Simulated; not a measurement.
# What K3AuS (built on the sites of a database entry of K3AuO) distorts into, part 2 of 2

Aim: this structure of K3AuS (built on the sites of a database entry of K3AuO) is to be tested for unstable modes, and one is followed downhill.

DFT PBEsol, scalar-relativistic, plane waves, PAW.

So far, highest frequency on the path or at a solved wavevector (cm⁻¹): step 2 (the dispersion) 262. Also lowest frequency on the path (cm⁻¹): step 2 -53.3.

The structure was built from a prototype and need not be the compound's stable phase.

### Step 6. Relaxation from the frozen mode

Starting from the lowest point found, all atoms and the cell are let go, so that strain and other modes of the same symmetry can join in.

File input.yaml:

```yaml
crystal:
  lattice:
    - [5.9119141002, 5.9119141002, 0.0]
    - [5.9119141002, 0.0, 5.9119141002]
    - [5.9119141002, 0.0, -5.9119141002]
  atoms:
    - { symbol: K, position: [0.5717642478, 0.0, 0.0] }
    - { symbol: K, position: [0.4282357522, 0.5, 0.5] }
    - { symbol: K, position: [0.5717642478, -0.0717642478, 0.5] }
    - { symbol: K, position: [0.4282357522, 0.5717642478, 0.0] }
    - { symbol: K, position: [0.0, 0.4282357522, 0.0] }
    - { symbol: K, position: [0.0, 0.0717642478, 0.5] }
    - { symbol: Au, position: [0.0, 0.0, 0.0] }
    - { symbol: Au, position: [0.0, 0.5, 0.5] }
    - { symbol: S, position: [0.5, 0.25, 0.75] }
    - { symbol: S, position: [0.5, 0.75, 0.25] }
kpoints:
  mp_grid: { grid: [4, 4, 4] }
hamiltonian:
  xc: pbesol
scf:
  occupations: { method: fixed }
output:
  forces: true
  stress: true
  eigenvalues: true
relax:
  adjacent_minimum: "off"
  f_tol: 0.002
  max_steps: 120
  cell: { stress_tol: 0.03 }
```

On the command line:

```sh
$ dft run input.yaml --threads 8 --pin off --max-ram 14336MiB --backend cpu --events-out ev --progress --plain --runs-dir out
```

Numbers of over 12 decimals in the logs are rounded to 6 here.

Log:

```text
[...]
Crystal: 10 atoms, lattice volume = 413.251 Å³
Basis set: ecut = 420 eV, 7991 PW (Γ), exchange–correlation on 120×120×120 points (8 copies of the dense FFT grid, shifted against one another)
Bands: 63, of which v1, the nominal top of the filled ones, is band 52 counted from 1 (51 counted from 0)
Symmetry: 12 space group operations
[...]
k-points: 13 of 64
[...]
SCF iter   1: F=—  HF=-36885.909838 eV  |F-HF|=—  |Δ(HF+E_count)|=         —  Δρ=1.89e-3  dr2=1.81e-2  ethr=1.77e-3  ⟨swp⟩=5.1  Hψ=2489  notcnv=0  defer=111
[...]
SCF iter   7: F=-36885.912906 eV  HF=-36885.912906 eV  |F-HF|=6.74e-8  |Δ(HF+E_count)|=   1.12e-6  Δρ=2.06e-6  dr2=2.34e-8  ethr=9.62e-11  ⟨swp⟩=16.8  Hψ=5149  notcnv=0
SCF 1 converged in 7 iterations: F = -36885.912906 eV  dr2 = 2.34e-8
[...]
relax step   1: F+E_penalty+E_count = -36885.91290611 eV  Δ(F+E_penalty+E_count) = +0.000e0 eV  max|allowed force component| = 7.710e-2 eV/Å  Δτ_max = 0.0000 Å  P = -0.460 GPa  Ω = 413.251 Å³  (7 SCF iters, dr2 threshold 1.00e-7 eV, accepted)
Crystal: 10 atoms, lattice volume = 407.439 Å³
Basis set: ecut = 420 eV, 7913 PW (Γ), exchange–correlation on 120×120×120 points (8 copies of the dense FFT grid, shifted against one another)
[...]
iter 1 solved again at ethr=2.71e-5 eV; its pass at ethr=3.10e-3 eV (dr2=2.82e-2 eV) is discarded
[...]
SCF iter   6: F=-36885.958602 eV  HF=-36885.958602 eV  |F-HF|=9.44e-9  |Δ(HF+E_count)|=   5.10e-6  Δρ=8.60e-6  dr2=5.03e-7  ethr=5.10e-10  ⟨swp⟩=14.2  Hψ=4733  notcnv=0
SCF 2 converged in 6 iterations: F = -36885.958602 eV  dr2 = 5.03e-7
relax step   2: F+E_penalty+E_count = -36885.95860245 eV  Δ(F+E_penalty+E_count) = -4.570e-2 eV  max|allowed force component| = 7.185e-2 eV/Å  Δτ_max = 0.0487 Å  P = -0.355 GPa  Ω = 407.439 Å³  energy of the carried Pulay correction = +1.326e-4 eV  (6 SCF iters, dr2 threshold 5.31e-7 eV, accepted)
Crystal: 10 atoms, lattice volume = 390.831 Å³
Basis set: ecut = 420 eV, 7667 PW (Γ), exchange–correlation on 120×120×120 points (8 copies of the dense FFT grid, shifted against one another)
[...]
SCF iter   8: F=-36886.050413 eV  HF=-36886.050413 eV  |F-HF|=3.63e-8  |Δ(HF+E_count)|=   1.11e-6  Δρ=1.98e-6  dr2=2.02e-8  ethr=3.10e-10  ⟨swp⟩=14.0  Hψ=4497  notcnv=0
SCF 3 converged in 8 iterations: F = -36886.050413 eV  dr2 = 2.02e-8
relax step   3: F+E_penalty+E_count = -36886.05041330 eV  Δ(F+E_penalty+E_count) = -9.181e-2 eV  max|allowed force component| = 3.646e-3 eV/Å  Δτ_max = 0.1955 Å  P = -0.041 GPa  Ω = 390.831 Å³  energy of the carried Pulay correction = +5.221e-4 eV  (8 SCF iters, dr2 threshold 3.23e-7 eV, accepted)
[...]
relax step   4: F+E_penalty+E_count = -36886.05306259 eV  Δ(F+E_penalty+E_count) = -2.649e-3 eV  max|allowed force component| = 2.669e-3 eV/Å  Δτ_max = 0.0039 Å  P = -0.020 GPa  Ω = 389.277 Å³  energy of the carried Pulay correction = +5.594e-4 eV  (6 SCF iters, dr2 threshold 6.91e-8 eV, accepted)
[...]
relax step   5: F+E_penalty+E_count = -36886.05481762 eV  Δ(F+E_penalty+E_count) = -1.755e-3 eV  max|allowed force component| = 1.141e-3 eV/Å  Δτ_max = 0.0034 Å  P = +0.004 GPa  Ω = 386.996 Å³  energy of the carried Pulay correction = +6.144e-4 eV  (7 SCF iters, dr2 threshold 2.56e-8 eV, accepted)
[...]
relax step   6: F+E_penalty+E_count = -36886.05482522 eV  Δ(F+E_penalty+E_count) = -7.601e-6 eV  max|allowed force component| = 2.977e-4 eV/Å  Δτ_max = 0.0021 Å  P = +0.003 GPa  Ω = 386.942 Å³  energy of the carried Pulay correction = +6.157e-4 eV  (8 SCF iters, accepted)
Basis set: ecut = 420 eV, 7563 PW (Γ), exchange–correlation on 120×120×108 points (8 copies of the dense FFT grid, shifted against one another)
[...]
SCF iter   5: F=-36886.054157 eV  HF=-36886.054157 eV  |F-HF|=7.28e-12  |Δ(HF+E_count)|=   2.54e-9  Δρ=8.49e-8  dr2=1.93e-11  ethr=1.00e-12  ⟨swp⟩=15.6  Hψ=5565  notcnv=0
SCF 7 converged in 5 iterations: F = -36886.054157 eV  dr2 = 1.93e-11
relax step   7: F+E_penalty+E_count = -36886.05415692 eV  Δ(F+E_penalty+E_count) = +6.683e-4 eV  max|allowed force component| = 2.978e-4 eV/Å  Δτ_max = 0.0000 Å  P = +0.004 GPa  Ω = 386.942 Å³  stress off target by 4.77e-3 GPa  SCF on the basis re-selected at this cell (its energy is not comparable with the rows above)  (5 SCF iters)
basis re-selected at this cell: Δ(F+E_penalty+E_count) = +6.683e-4 eV, ΔP = +0.000 GPa vs the last step (what re-selecting the basis moved, of the pressure what is left beyond the Pulay correction that the steps carried, after the strain that the cell walked since its last selection, with what the two solves' SCF thresholds leave and, on support functions, any second-order correction that the steps lacked; it is no measure of the basis error at this ecutwfc). The dense FFT grid was sized anew with the basis: this SCF ran on 60×60×54 points, the steps before it on 60×60×60, so part of this shift can come from that change (see relax.cell in the input reference). [rest of the remark cut]
SCF converged after 5 iterations
Free energy (F): -36886.054157 eV
[...]
Internal energy: -36886.054157 eV  (E = F + TS)
E sigma→0 (E₀):  -36886.054157 eV
Fermi energy:    2.924269 eV
[...]
--- Forces (eV/Å), atoms counted from 1 ---
  atom   1  K     -0.00029779    -0.00029779     0.00000000
  atom   2  K      0.00029779     0.00029779    -0.00000000
  atom   3  K     -0.00000000    -0.00029779     0.00029779
  atom   4  K      0.00000000     0.00029779    -0.00029779
  atom   5  K      0.00029779     0.00000000     0.00029779
  atom   6  K     -0.00029779    -0.00000000    -0.00029779
  atom   7  Au    -0.00000000    -0.00000000    -0.00000000
  atom   8  Au     0.00000000     0.00000000    -0.00000000
  atom   9  S      0.00000000     0.00000000     0.00000000
  atom  10  S      0.00000000     0.00000000    -0.00000000
  max |Σ_I F_I| component: 2.71e-19 eV/Å
--- Stress (GPa, compression-positive) ---
        0.003892       0.000875       0.000875
        0.000875       0.003892      -0.000875
        0.000875      -0.000875       0.003892
  P = ⅓ Tr σ = 0.0039 GPa (0.039 kbar)
--- Band table (eV; the first three rows and the last of 13) ---
  k-point 0: bands = [... 48 lower, 2.4250, 2.8703, 2.8874, 2.8874, 5.5363, 5.5363, 5.6299, 6.6537, ... 7 higher]
  k-point 1: bands = [... 48 lower, 2.4387, 2.7834, 2.7834, 2.9243, 5.6117, 5.6117, 5.7148, 5.7797, ... 7 higher]
  k-point 2: bands = [... 48 lower, 2.5586, 2.5586, 2.7427, 2.7427, 5.5127, 5.5127, 5.8624, 5.8624, ... 7 higher]
  k-point 12: bands = [... 48 lower, 2.5904, 2.5904, 2.8692, 2.8692, 4.9835, 4.9835, 5.8668, 5.8668, ... 7 higher]
--- Relaxed structure (6 steps of the walk, 6 accepted, 1 SCFs on fresh bases) ---
  F+E_penalty+E_count = -36886.05415692 eV   max|allowed force component| = 2.978e-4 eV/Å   (the final SCF, on the basis selected at the relaxed cell)
  cell:  # Å, volume = 386.9422 Å³
    - [5.873863, 5.873863, 1.3877787807814457e-17]
    - [5.873863, 1.3877787807814457e-17, 5.873863]
    - [5.696281, 0.177582, -5.696281]
  atoms:
    - { symbol: K, position: [0.602107, -1.3052879025788937e-18, 1.3892915576831377e-18] }
    - { symbol: K, position: [0.397893, 0.500000, 0.500000] }
    - { symbol: K, position: [0.602107, -0.102107, 0.5] }
    - { symbol: K, position: [0.397893, 0.602107, 5.551115123125783e-17] }
    - { symbol: K, position: [0.0, 0.397893, 0.0] }
    - { symbol: K, position: [-5.204170427930421e-18, 0.102107, 0.5] }
    - { symbol: Au, position: [-9.389708695087415e-19, 7.152317170086115e-19, 1.1627100220088712e-18] }
    - { symbol: Au, position: [-2.0599841277224584e-18, 0.500000, 0.5] }
    - { symbol: S, position: [0.500000, 0.250000, 0.750000] }
    - { symbol: S, position: [0.500000, 0.750000, 0.250000] }
```

Elapsed: 40 s, on 8 threads of Arm Neoverse N1, shared host; peak memory 1.5 GiB; 5 min of CPU time.

Step by step:

```
step  energy less that of the first step (eV)  largest force component (eV/Å)  pressure (GPa)  volume (Å³)
   1                                   0.0000                          0.0771           -0.46       413.25
   2                                  -0.0457                          0.0719           -0.35       407.44
   3                                  -0.1375                          0.0036           -0.04       390.83
   4                                  -0.1402                          0.0027           -0.02       389.28
   5                                  -0.1419                          0.0011            0.00       387.00
   6                                  -0.1419                          0.0003            0.00       386.94
  7*                                  -0.1413                          0.0003            0.00       386.94
```

Relaxation steps marked * repeat the geometry before them on a plane-wave basis chosen anew for their cell, so energy and pressure can jump there.

Forces are held to the 12 operations that the run works with; a distortion that breaks them can't arise in this run.

```
conventional cell, symmetrised  before   after  change
                         a (Å)   8.361   8.307  -0.6 %
                         b (Å)   8.361   8.307  -0.6 %
                         c (Å)  20.479  19.425  -5.1 %
              volume (Å³/atom)   41.33   38.69  -6.4 %
```

The atoms that moved most (Å, as changes of fractional coordinates times the final cell):

```
atom      dx      dy      dz  length
  K2  -0.178  -0.178   0.000   0.252
  K5  -0.178   0.000  -0.178   0.252
  K6   0.178   0.000   0.178   0.252
  K4   0.000  -0.178   0.178   0.252
  K3   0.000   0.178  -0.178   0.252
  K1   0.178   0.178   0.000   0.252
```

Final coordinates:

```xyz
10
Lattice="5.8739 5.8739 0.0000 5.8739 0.0000 5.8739 5.6963 0.1776 -5.6963" Properties=species:S:1:pos:R:3 pbc="T T T"
K     3.5367    3.5367    0.0000
K     8.1222    2.4260    0.0888
K     5.7851    3.6255   -3.4479
K     5.8739    2.3372    3.5367
K     2.3372    0.0000    2.3372
K     3.4479    0.0888   -2.2484
Au    0.0000    0.0000    0.0000
Au    5.7851    0.0888    0.0888
S     8.6776    3.0701   -2.8037
S     8.7664    2.9813    2.9813
```

This step gave:

```
pressure          : 0.003892 GPa
gap on the k-mesh : 1.631 eV
volume per atom   : 38.69 Å³
```

The distorted start has space group R-3c; the relaxation ends in R-3c.

### Step 7. What came out

| Item | Value |
| --- | --- |
| unstable mode of the parent | q = (-0.5, -0.5, -0.5), 53i cm⁻¹ |
| depth at the lowest point sampled | 31.7 meV/atom |
| largest atomic shift at that point | 0.6 Å |
| space group reached (within 0.01 Å) | R-3c |
| energy gained over the parent (first relaxation, on the mesh of the frozen mode) | 45.8 meV/atom |
| volume per atom, phase reached | 38.7 Å³ |
| gap on the k-mesh, phase reached | 1.63 eV |

What this shows: Along this mode the structure falls into R-3c, 45.8 meV/atom below the parent. At the parent's cell the well is 31.68 meV/atom deep on the steps tried, with its lowest point at a shift of 0.6 Å. That is the last step tried, so the steps alone don't bracket the bottom of the well. Relaxing atoms and cell changes the gain by +14.12 meV/atom against the lowest step (energies at zero smearing). The modes of the phase reached were not computed on this path. Of the 4 patterns followed to their end from this parent, this one ends 5.79 meV/atom above the lowest, Imma. Each path keeps the symmetry of its pattern, so a lower phase may lie along a pattern not tried. Spin-orbit coupling is left out, which can matter for the heavy elements here. The starting cell was built on a prototype and not taken from a measurement, so the phase need not exist.

[Logs are printed without paths, hosts, clocks, repeated set-up lines and the standing remarks that a program may print on its own settings, such as how far it seeks lower states.]

[Hosts, paths, dates, database ids (printed as entryN), source tags and the programs' standing remarks are cut or masked in the printed files.]
